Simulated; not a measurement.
We look at the energy of configuration A over configuration B. The value is E(A) − E(B).

Cell A: a periodic cell of Si (diamond, Fd-3m) with one planar defect parallel to (100), composition Si60, 58.8 Å² in cross-section and 20.2 Å long, its in-plane vectors held at the host's; spin state with PBE: run without spin, k-point mesh 3×3×1.
```xyz
60
Lattice="7.6671 0.0000 -0.0001 0.0000 7.6671 -0.0001 -0.0001 -0.0003 20.1985" Properties=species:S:1:pos:R:3 pbc="T T T"
Si    -0.0020     7.6708    20.1193
Si     7.6665     3.8347    -0.0807
Si     3.8325     0.0026    -0.0802
Si     3.8310     3.8364    20.1181
Si     1.9158     7.6664     1.3531
Si     1.9147     3.8338     1.3535
Si     5.7486     7.6663     1.3536
Si     5.7487     3.8325     1.3513
Si     1.9139     1.9162     2.6918
Si     1.9148     5.7502     2.6929
Si     5.7474     1.9166     2.6915
Si     5.7484     5.7487     2.6912
Si     7.6640     1.9153     4.0347
Si     7.6645     5.7486     4.0350
Si     3.8307     1.9150     4.0346
Si     3.8320     5.7486     4.0351
Si     7.6634    -0.0014     5.3829
Si     7.6650     3.8319     5.3835
Si     3.8309    -0.0016     5.3832
Si     3.8315     3.8316     5.3832
Si     1.9136     7.6663     6.7296
Si     1.9147     3.8326     6.7304
Si     5.7473     7.6663     6.7307
Si     5.7481     3.8326     6.7307
Si     1.9135     1.9159     8.0781
Si     1.9140     5.7499     8.0778
Si     5.7471     1.9160     8.0787
Si     5.7476     5.7496     8.0784
Si     7.6640     1.9162     9.4272
Si    -0.0025     5.7501     9.4270
Si     3.8301     1.9162     9.4272
Si     3.8307     5.7501     9.4269
Si     7.6645     7.6670    10.7761
Si     7.6635     3.8334    10.7755
Si     3.8307    -0.0005    10.7763
Si     3.8297     3.8332    10.7755
Si     1.9141     7.6671    12.1244
Si     1.9130     3.8336    12.1234
Si     5.7476     7.6672    12.1238
Si     5.7465     3.8339    12.1233
Si     1.9130     1.9173    13.4712
Si     1.9132     5.7500    13.4711
Si     5.7465     1.9173    13.4707
Si     5.7468     5.7505    13.4709
Si    -0.0038     1.9173    14.8193
Si     7.6636     5.7502    14.8194
Si     3.8299     1.9185    14.8194
Si     3.8301     5.7510    14.8192
Si     7.6638     0.0004    16.1619
Si    -0.0033     3.8337    16.1628
Si     3.8300     0.0014    16.1617
Si     3.8311     3.8351    16.1631
Si     1.9137     0.0018    17.5011
Si     1.9136     3.8361    17.5005
Si     5.7470     7.6690    17.5004
Si     5.7475     3.8355    17.5029
Si     1.9158     1.9197    18.9331
Si     1.9152     5.7520    18.9346
Si     5.7486     1.9175    18.9344
Si     5.7512     5.7534    18.9348
```

Cell B: a periodic cell of Si (diamond, Fd-3m) with one planar defect parallel to (100), composition Si60, 58.8 Å² in cross-section and 20.5 Å long, its in-plane vectors held at the host's; spin state with PBE: run without spin, k-point mesh 3×3×1.
```
Si
1.0
    7.66708     0.00000    -0.00056
    0.00000     7.66702     0.02916
   -0.00147     1.99411    20.53923
Si
60
Cartesian
 -0.00126   0.66983   0.01291
  7.66614   3.16368  -0.01315
  3.83360   0.67121   0.01282
  3.83302   3.16212  -0.01322
  1.91910   7.83771   1.55101
  1.91619   3.79567   1.49936
  5.75199   7.83713   1.55268
  5.75066   3.79477   1.49868
  1.91644   1.99139   2.97754
  1.91782   5.80645   2.74904
  5.74630   1.99157   2.97819
  5.74785   5.80528   2.74924
  7.66522   1.98200   4.29112
 -0.00071   5.81073   4.12878
  3.83131   1.98246   4.29590
  3.83268   5.81135   4.13271
 -0.00119   7.68312   5.56682
  7.66652   3.93319   5.55448
  3.83236   7.68335   5.56972
  3.83245   3.93379   5.55753
  1.91494   7.69330   6.92107
  1.91529   3.91224   6.90383
  5.75004   7.69328   6.92075
  5.75022   3.91213   6.90310
  1.91573   1.96698   8.21832
  1.91539   5.79366   8.28377
  5.74979   1.96705   8.21788
  5.74985   5.79352   8.28329
 -0.00075   1.96677   9.57561
  7.66621   5.78468   9.62465
  3.83290   1.96658   9.57520
  3.83282   5.78492   9.62448
  7.66636   7.71148  10.94282
 -0.00082   3.86262  10.96408
  3.83299   7.71129  10.94356
  3.83279   3.86272  10.96372
  1.91582   7.70245  12.28459
  1.91587   3.86212  12.32094
  5.75024   7.70245  12.28452
  5.74980   3.86207  12.32075
  1.91569   1.91694  13.63536
  1.91543   5.80288  13.64736
  5.75058   1.91700  13.63536
  5.75048   5.80284  13.64723
  7.66695   1.89555  14.98375
  7.66663   5.81263  15.00147
  3.83309   1.89522  14.98137
  3.83294   5.81274  14.99844
 -0.00059   7.68540  16.43970
  0.00103   3.84662  16.24766
  3.83282   7.68494  16.43541
  3.83434   3.84664  16.24309
  1.91771   7.68924  17.81927
  1.91962   3.83710  17.56151
  5.74787   7.68972  17.81848
  5.74954   3.83691  17.56061
  1.91249   2.03291  19.04010
  1.91407   5.65764  19.01681
  5.74584   2.03313  19.03953
  5.74781   5.65799  19.01556
```

All numbers come from an electronic-structure code, plane waves with PAW, the program's default PAW set, cutoff 420 eV, 500 eV for r2SCAN. The structures are at rest with PBE+D3(BJ), within the held lattices; other levels are single points on them. HSE06 runs on coarser k-point meshes, mended by the PBE difference between the two meshes. Some cells are metallic or hold partly filled levels, where a hybrid on a coarse mesh is less sure. Neutral cells; Fermi-Dirac smearing of at most 0.05 eV in the solids, energies taken to zero width. The lattices are those relaxed with PBE+D3(BJ), so at other levels the solids can be strained, which adds to the spread. Larger cells are relaxed from a start prepared with the learned potential CHGNet, on a coarser mesh till forces fall under 0.03 eV/Å, which some starts already meet. A dispersion term (D3(BJ), or D4 for r2SCAN) was computed beside these levels and is taken off wherever the name lacks it. Static lattices, no vibrational contributions. The structures are the rest points that the relaxations reached, not proven lowest. No correction for cell size. Cell A has symmetry P-4m2 within 0.02 Å and got no random move, so less symmetric positions, which may lie lower, weren't tried. Cell B has symmetry P2/m within 0.02 Å and got no random move, so less symmetric positions, which may lie lower, weren't tried.

Q: Estimate the value that PBE returns for this input.

A: 2.89 eV for A less B, so B lies lower.

Q: How does the value move with the functional?

A: 
```
Functional  value (eV)  less PBE
----------  ----------  --------
r2SCAN            3.47      0.58
r2SCAN+D4         3.00      0.11
HSE06             3.42      0.53
```

The levels shown span 0.58 eV, from PBE (2.89) to r2SCAN (3.47).
